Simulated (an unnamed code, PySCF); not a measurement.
CCl₂F₂, triplet, at the geometry of the source list (a higher spin typed on purpose: for a closed-shell molecule this is an excited state). Base run: CASSCF(2,4)/STO-3G run with PySCF.

Here is a job for PySCF.
```python
from pyscf import gto, scf, mcscf
import numpy

mol = gto.M(
    atom='''
F    -0.062600   -0.936700   -1.012300
C    -0.010500   -0.083200    0.004700
F    -0.114600   -0.798900    1.121200
Cl   -1.361600    1.054400   -0.104600
Cl    1.549300    0.764400   -0.008900
''',
    basis='sto-3g',
    charge=0,
    spin=2,
    verbose=4,
)

mf = scf.ROHF(mol)
mf.kernel()
mc = mcscf.CASSCF(mf, 4, 2)
mc.fix_spin_(ss=2.0)
mc.kernel()
occ = numpy.linalg.eigvalsh(mc.fcisolver.make_rdm1(mc.ci, mc.ncas, mc.nelecas))[::-1]
ss = mc.fcisolver.spin_square(mc.ci, mc.ncas, mc.nelecas)[0]
print('natural occupations', occ.round(4), ' <S^2>', round(ss, 4))
```

Programs used: unnamed code, PySCF; a row that names a program was run with it.

The base run was repeated with changes; each row names its change, and settings that it needs were set with it.

| change | ΔE vs base (mEh) | natural occupations | <S^2> of the state | outcome |
|---|---|---|---|---|
| base | 0.000 | 1.00 1.00 0.00 0.00 | 2.00 | converged |
| code = unnamed; correction = SC-NEVPT2, all electrons | -91.331 | - | - | converged |
| code = unnamed | -17.367 | - | - | converged |
| active space = 10 electrons, 8 orbitals | - | - | - | not converged |
| orbitals = fixed (CASCI) | 0.000 | 1.00 1.00 0.00 0.00 | 2.00 | converged |
| orbitals = fixed (CASCI); correction = SC-NEVPT2 | -87.199 | 1.00 1.00 0.00 0.00 | 2.00 | converged |
| conv_tol = 1e-5 | 0.000 | 1.00 1.00 0.00 0.00 | 2.00 | converged |
| fix_spin_ = off | 0.000 | 1.00 1.00 0.00 0.00 | 2.00 | converged |
| active space = 10 electrons, 9 orbitals | - | - | - | not converged |
| state_average = 2 states | -7.597 | - | - | converged |
| active space = 4 electrons, 5 orbitals | -32.079 | 1.97 1.00 1.00 0.03 0.00 | 2.00 | converged |

Active orbitals are taken around the Fermi level unless the row says otherwise; CASSCF can end in different local minima, and two programs can end on different orbitals. State-averaged rows give the lowest state.

Open shells are given as the SCF converged; they aren't shown to be the lowest states, and a large step between rows can be another state.

The unnamed code warned in this series: the state or the total is in doubt.
